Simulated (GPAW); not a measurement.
## Work function of 1T-SnTe2 monolayer at several levels

How far do functional and basis move the work function of 1T-SnTe2 monolayer?

Program: GPAW 26.7.0. Level of theory: GPAW, PAW setups; layer in a repeated cell with vacuum, relaxation of atoms and in-plane cell, in the first sound run; inputs show where later runs differ. Results are calculated unless marked as measured.

## (1) Set-up

The cell holds 3 atoms: 2 Te and 1 Sn. Cell: a = 3.785 Å, b = 3.785 Å, c = 19.002 Å, α = 90.0°, β = 90.0°, γ = 120.0°. Vacuum lies along c.

## (2) Relaxation

The atoms are relaxed first, since the surface dipole, and with it the work function, follows the positions of the outer layers.

run.py reads:

```python
import json
import numpy as np
from ase import Atoms
from ase.filters import FrechetCellFilter
from ase.optimize import BFGS
from gpaw import GPAW, PW

slab = Atoms(
    ['Te', 'Sn', 'Te'],
    positions=[
        [1.89228, 1.09251, 8.00000],
        [0.00000, 0.00000, 9.50117],
        [-0.00000, 2.18501, 11.00235]],
    cell=[[3.78455, 0.0, 0.0], [-1.89228, 3.27752, 0.0], [0.0, 0.0, 19.0023]],
    pbc=[True, True, True])

slab.calc = GPAW(mode=PW(600), xc='PBE', kpts={'size': (9, 9, 1), 'gamma': True},
                 occupations={'name': 'fermi-dirac', 'width': 0.05}, nbands='200%',
                 convergence={'density': 1e-05}, maxiter=200,
                 symmetry={'tolerance': 1e-3}, txt='slab.txt')
result = {}
# The in-plane cell is free; stress needs a cell that repeats along all three vectors
path = []
opt = BFGS(FrechetCellFilter(slab, mask=[1, 1, 0, 0, 0, 1]), maxstep=0.2)
opt.attach(lambda: path.append((slab.get_potential_energy(), slab.positions.tolist(), slab.get_forces().tolist())))
result['relaxed'] = bool(opt.run(fmax=0.02, steps=45))
result['path'] = path
result['cell'] = slab.cell.tolist()
print('in-plane lattice', slab.cell.cellpar().round(4)[[0, 1, 5]])
energy = slab.get_potential_energy()
fermi = slab.calc.get_fermi_level()
v = slab.calc.get_electrostatic_potential().mean((0, 1)) - fermi
n = slab.calc.get_pseudo_density().mean((0, 1))
L = slab.cell[2, 2]
z = np.arange(len(v)) * L / len(v)
low, high = slab.positions[:, 2].min(), slab.positions[:, 2].max()
below, above = np.interp([low - 5.8, high + 5.8], z, v)
slopes = [np.interp(x, z, np.gradient(v, z)) for x in (low - 5.8, high + 5.8)]
eps = np.array([[slab.calc.get_eigenvalues(k, s) for k in range(len(slab.calc.get_ibz_k_points()))]
                for s in range(slab.calc.get_number_of_spins())]) - fermi
top, bottom = eps[eps < 0].max(), eps[eps > 0].min()
dipole = slab.get_dipole_moment()[2]
print(f'energy {energy:.4f} eV, Fermi level {fermi:.4f} eV, dipole {dipole:.5f} e A')
print(f'potential 5.8 A off the faces, from the Fermi level: lower {below:.4f} eV, upper {above:.4f} eV')
print(f'slope of the potential there: lower {slopes[0]:.5f}, upper {slopes[1]:.5f} eV/A')
print(f'nearest levels on the mesh: {top:.4f} and {bottom:.4f} eV')
print('magnetic moment', round(slab.get_magnetic_moment(), 3))
result.update(energy=energy, fermi=fermi, dipole=dipole, below=below, above=above, slopes=slopes, edges=[top, bottom],
              z=z.tolist(), v=v.tolist(), n=n.tolist(), positions=slab.positions.tolist(),
              forces=slab.get_forces(apply_constraint=False).tolist(), moments=slab.get_magnetic_moments().tolist())
json.dump(result, open('result.json', 'w'))
```

Run with:

```console
OMP_NUM_THREADS=1 OPENBLAS_NUM_THREADS=1 python run.py
```

What it wrote:

```text
Step          Energy          fmax
BFGS:    0       -8.499158        5.062338
BFGS:    1       -9.623615        3.228392
BFGS:    2      -10.579063        0.948689
BFGS:    3      -10.694420        0.296812
BFGS:    4      -10.706801        0.064918
BFGS:    5      -10.707122        0.028206
BFGS:    6      -10.707174        0.030384
BFGS:    7      -10.707350        0.030396
BFGS:    8      -10.707442        0.018407
in-plane lattice [  4.1187   4.1187 120.    ]
energy -10.7014 eV, Fermi level -1.4971 eV, dipole -0.00003 e A
potential 5.8 A off the faces, from the Fermi level: lower 5.1337 eV, upper 5.1323 eV
slope of the potential there: lower 0.00043, upper 0.00030 eV/A
nearest levels on the mesh: -0.0273 and 0.0309 eV
magnetic moment 0.0
```

Wall time 6.2 min (1 thread of Arm Neoverse V2, shared host); peak memory 0.4 GiB.

This step gave:

```
dipole along the normal                    : -3.20e-5 e·Å
levels nearest the Fermi level on the mesh : -0.02730, 0.03091 eV from the Fermi level
```

Table of electrostatic potential energy of an electron (without an applied field's), less the Fermi level, planar mean by z:

z (Å), electrostatic potential energy of an electron (without an applied field's), less the Fermi level, planar mean (eV) and a bar from the least value:
```
      0.0        5.1 ##############################
      0.5        5.1 ##############################
      1.0        5.1 ##############################
      1.5        5.1 ##############################
      2.0        5.1 ##############################
      2.5        5.1 ##############################
      3.0        5.1 ##############################
      3.5        5.1 ##############################
      4.0        5.1 ##############################
      4.5        5.1 ##############################
      5.0        5.1 ##############################
      5.5        5.0 ##############################
      6.0        4.7 #############################
      6.5        3.5 ###########################
      7.0       -1.1 ###################
      7.5      -11.6 #
      8.0      -10.8 ##
      8.5       -3.1 ################
      9.0       -5.9 ###########
      9.5      -12.2 
     10.0       -5.9 ###########
     10.5       -3.1 ################
     11.0      -10.8 ##
     11.5      -11.6 #
     12.0       -1.2 ###################
     12.5        3.5 ###########################
     13.0        4.7 #############################
     13.5        5.0 ##############################
     14.0        5.1 ##############################
     14.5        5.1 ##############################
     15.0        5.1 ##############################
     15.5        5.1 ##############################
     16.0        5.1 ##############################
     16.5        5.1 ##############################
     17.0        5.1 ##############################
     17.5        5.1 ##############################
     18.0        5.1 ##############################
     18.5        5.1 ##############################
```

Pseudo valence density, planar mean against z:

```
z (Å)  pseudo valence density, planar mean (e/Å³)
  4.0                                      7.0e-5
  4.5                                      2.8e-4
  5.0                                     0.00114
  5.5                                     0.00455
  6.0                                      0.0180
  6.5                                      0.0670
  7.0                                       0.190
  7.5                                       0.140
  8.0                                       0.193
  8.5                                       0.270
  9.0                                       0.401
  9.5                                       0.992
 10.0                                       0.404
 10.5                                       0.270
 11.0                                       0.195
 11.5                                       0.139
 12.0                                       0.191
 12.5                                      0.0673
 13.0                                      0.0181
 13.5                                     0.00459
 14.0                                     0.00115
 14.5                                      2.9e-4
 15.0                                      7.0e-5
```

The relaxation lowered the energy of the cell by 2.21 eV (energies extrapolated to zero smearing; the optimiser's log prints free energies). The largest force left on a free atom is 0.0082 eV/Å.

## (3) Plane waves, PBE

The work function is the vacuum plateau of the electrostatic potential less the Fermi level; a dipole layer lets the two faces have plateaus of their own.

This step: GPAW, PAW setups; slab in vacuum (GPAW 26.7.0).

The cell differs from the one that the last finished run ended in (c 19.002 → 19.570 Å).

run.py, as its differences from that of step 2:

```diff
@@ -3,4 +3,2 @@
 from ase import Atoms
-from ase.filters import FrechetCellFilter
-from ase.optimize import BFGS
 from gpaw import GPAW, PW
@@ -10,21 +8,14 @@
     positions=[
-        [1.89228, 1.09251, 8.00000],
-        [0.00000, 0.00000, 9.50117],
-        [-0.00000, 2.18501, 11.00235]],
-    cell=[[3.78455, 0.0, 0.0], [-1.89228, 3.27752, 0.0], [0.0, 0.0, 19.0023]],
-    pbc=[True, True, True])
+        [2.05937, 1.18898, 8.00000],
+        [-0.00000, 0.00000, 9.78509],
+        [0.00000, 2.37795, 11.57018]],
+    cell=[[4.11874, 0.0, 0.0], [-2.05937, 3.56693, 0.0], [0.0, 0.0, 19.5702]],
+    pbc=[True, True, False])
 
-slab.calc = GPAW(mode=PW(600), xc='PBE', kpts={'size': (9, 9, 1), 'gamma': True},
+slab.calc = GPAW(mode=PW(400), xc='PBE', kpts={'size': (9, 9, 1), 'gamma': True},
                  occupations={'name': 'fermi-dirac', 'width': 0.05}, nbands='200%',
                  convergence={'density': 1e-05}, maxiter=200,
+                 poissonsolver={'dipolelayer': 'xy'},
                  symmetry={'tolerance': 1e-3}, txt='slab.txt')
 result = {}
-# The in-plane cell is free; stress needs a cell that repeats along all three vectors
-path = []
-opt = BFGS(FrechetCellFilter(slab, mask=[1, 1, 0, 0, 0, 1]), maxstep=0.2)
-opt.attach(lambda: path.append((slab.get_potential_energy(), slab.positions.tolist(), slab.get_forces().tolist())))
-result['relaxed'] = bool(opt.run(fmax=0.02, steps=45))
-result['path'] = path
-result['cell'] = slab.cell.tolist()
-print('in-plane lattice', slab.cell.cellpar().round(4)[[0, 1, 5]])
 energy = slab.get_potential_energy()
```

What it wrote:

```text
energy -10.5542 eV, Fermi level -1.6015 eV, dipole -0.00075 e A
potential 5.8 A off the faces, from the Fermi level: lower 5.1313 eV, upper 5.1342 eV
slope of the potential there: lower 0.00002, upper -0.00002 eV/A
nearest levels on the mesh: -0.0268 and 0.0313 eV
magnetic moment 0.0
```

Elapsed: 23 s, on 1 thread; peak memory 0.22 GiB.

This step gave:

* dipole along the normal: -7.51e-4 e·Å
* levels nearest the Fermi level on the mesh: -0.02684, 0.03130 eV from the Fermi level
* upper work function: 5.134 eV
* lower work function: 5.131 eV

Table of electrostatic potential energy of an electron (without an applied field's), less the Fermi level, planar mean by z:

```
z (Å)  electrostatic potential energy of an electron (without an applied field's), less the Fermi level, planar mean (eV)
    0                                                                                                                5.13
    1                                                                                                                5.13
    2                                                                                                                5.13
    3                                                                                                                5.13
    4                                                                                                                5.13
    5                                                                                                                5.12
    6                                                                                                                4.94
    7                                                                                                                2.13
    8                                                                                                               -13.9
    9                                                                                                               -2.98
   10                                                                                                               -10.5
   11                                                                                                               -5.38
   12                                                                                                               -6.82
   13                                                                                                                4.20
   14                                                                                                                5.08
   15                                                                                                                5.13
   16                                                                                                                5.13
   17                                                                                                                5.13
   18                                                                                                                5.13
   19                                                                                                                5.13
```

The pseudo valence density, planar mean oscillates, so the rows of the table below give means over windows of 1 Å about each position, cut where the curve ends. Its maxima inside the range that stand out by 2 % of the span (Å: e/Å³): 7.5: 0.221, 9.8: 0.993, 12.0: 0.221. Its minima: 8.0: 0.0843, 11.6: 0.0843.

The pseudo valence density, planar mean by z; means over each step:

```
z (Å)  pseudo valence density, planar mean (e/Å³)
    4                                      4.4e-5
    5                                      7.0e-4
    6                                      0.0114
    7                                       0.121
    8                                       0.167
    9                                       0.349
   10                                       0.666
   11                                       0.238
   12                                       0.163
   13                                      0.0509
   14                                     0.00350
   15                                      2.1e-4
   16                                      1.3e-5
```

The potential is flat to 1.9e-5 eV/Å where it is read, so the vacuum is wide enough.

## (4) Self-consistent run: xc = "LDA"

The same geometry under LDA, to see how far the functional moves the levels against the vacuum.

run.py, as its differences from that of step 3:

```diff
@@ -14,3 +14,3 @@
 
-slab.calc = GPAW(mode=PW(400), xc='PBE', kpts={'size': (9, 9, 1), 'gamma': True},
+slab.calc = GPAW(mode=PW(400), xc='LDA', kpts={'size': (9, 9, 1), 'gamma': True},
                  occupations={'name': 'fermi-dirac', 'width': 0.05}, nbands='200%',
```

What it wrote:

```text
energy -12.2456 eV, Fermi level -1.8593 eV, dipole -0.00076 e A
potential 5.8 A off the faces, from the Fermi level: lower 5.3709 eV, upper 5.3738 eV
slope of the potential there: lower 0.00002, upper -0.00002 eV/A
nearest levels on the mesh: -0.0156 and 0.0386 eV
magnetic moment 0.0
```

Run time: 21 s. Hardware: 1 thread; peak memory 0.21 GiB.

This step gave:

- dipole along the normal: -7.62e-4 e·Å
- levels nearest the Fermi level on the mesh: -0.01558, 0.03857 eV from the Fermi level
- upper work function: 5.374 eV
- lower work function: 5.371 eV

Table of electrostatic potential energy of an electron (without an applied field's), less the Fermi level, planar mean by z:

z (Å), electrostatic potential energy of an electron (without an applied field's), less the Fermi level, planar mean (eV) and a bar from the least value:
```
      0.0        5.4 ##############################
      0.5        5.4 ##############################
      1.0        5.4 ##############################
      1.5        5.4 ##############################
      2.0        5.4 ##############################
      2.5        5.4 ##############################
      3.0        5.4 ##############################
      3.5        5.4 ##############################
      4.0        5.4 ##############################
      4.5        5.4 ##############################
      5.0        5.4 ##############################
      5.5        5.3 ##############################
      6.0        5.2 ##############################
      6.5        4.6 #############################
      7.0        2.4 #########################
      7.5       -5.0 ##############
      8.0      -13.6 
      8.5       -6.3 ############
      9.0       -2.6 #################
      9.5       -9.1 #######
     10.0      -10.2 #####
     10.5       -3.0 #################
     11.0       -5.1 #############
     11.5      -13.5 
     12.0       -6.5 ###########
     12.5        1.8 ########################
     13.0        4.4 #############################
     13.5        5.1 ##############################
     14.0        5.3 ##############################
     14.5        5.4 ##############################
     15.0        5.4 ##############################
     15.5        5.4 ##############################
     16.0        5.4 ##############################
     16.5        5.4 ##############################
     17.0        5.4 ##############################
     17.5        5.4 ##############################
     18.0        5.4 ##############################
     18.5        5.4 ##############################
     19.0        5.4 ##############################
```

The pseudo valence density, planar mean oscillates, so the rows of the table below give means over windows of 1 Å about each position, cut where the curve ends. Its maxima inside the range that stand out by 2 % of the span (Å: e/Å³): 7.5: 0.222, 9.8: 0.991, 12.0: 0.222. Its minima: 8.0: 0.0828, 11.6: 0.0828.

Pseudo valence density, planar mean against z; means over each step:

```
z (Å)  pseudo valence density, planar mean (e/Å³)
    4                                      4.0e-5
    5                                      6.8e-4
    6                                      0.0114
    7                                       0.121
    8                                       0.167
    9                                       0.349
   10                                       0.666
   11                                       0.238
   12                                       0.163
   13                                      0.0507
   14                                     0.00349
   15                                      2.0e-4
   16                                      1.2e-5
```

Force by atom:

```
atom  x (eV/Å)  y (eV/Å)  z (eV/Å)   size
 Te1     0.000     0.000     0.427  0.427
 Sn2     0.000     0.000     0.000  0.000
 Te3     0.000     0.000    -0.427  0.427
```

The upper face's work function is 5.374 eV, against 5.134 eV in the first plane-wave PBE run at this geometry.

[end of part 1 of 3]

[Logs are printed without paths, hosts, clocks, repeated set-up lines and the standing remarks that a program may print on its own settings, such as how far it seeks lower states.]

[Hosts, paths, dates, database ids (printed as entryN), source tags and the programs' standing remarks are cut or masked in the printed files.]
